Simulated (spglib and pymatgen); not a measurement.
**Sc(BRu)₄ in I4₁/acd**

```cif
data_B32Ru32Sc8
_chemical_formula_sum 'Sc8 B32 Ru32'
_space_group_name_H-M_alt 'I41/acd :1'
_space_group_IT_number 142
_space_group_name_Hall 'I 4bw 2aw -1bw'
_cell_length_a 7.38988
_cell_length_b 7.38988
_cell_length_c 14.98894
_cell_angle_alpha 90.000
_cell_angle_beta 90.000
_cell_angle_gamma 90.000
loop_
_atom_site_label
_atom_site_type_symbol
_atom_site_symmetry_multiplicity
_atom_site_Wyckoff_symbol
_atom_site_fract_x
_atom_site_fract_y
_atom_site_fract_z
_atom_site_occupancy
Sc1 Sc 8 b 0.00000 0.00000 0.25000 1
B1 B 32 g 0.16936 0.13572 0.08143 1
Ru1 Ru 32 g 0.11490 0.34635 0.18843 1
```

Task: Describe the stacking of atomic layers parallel to (001) and the surface mesh of an ideal cut.

Result: Surface mesh 7.390 Å × 7.390 Å, angle 90.0°, area 54.61 Å². The stacking repeats (up to a lateral shift) every 7.494 Å. Layers (atoms within 0.1 Å grouped), per mesh:

```
layer  height (Å)  atoms  gap to next (Å)
-----  ----------  -----  ---------------
1            0.00     B4             0.30
2            0.30    Ru4             0.92
3            1.22    Sc2             0.92
4            2.14    Ru4             0.30
5            2.44     B4             1.31
6            3.75     B4             0.30
7            4.04    Ru4             0.92
8            4.97    Sc2             0.92
9            5.89    Ru4             0.30
10           6.19     B4             1.31
```

Coordinates from mp-1200617 of the Materials Project (computed, not measured). By spglib and pymatgen, symprec 0.01 Å.
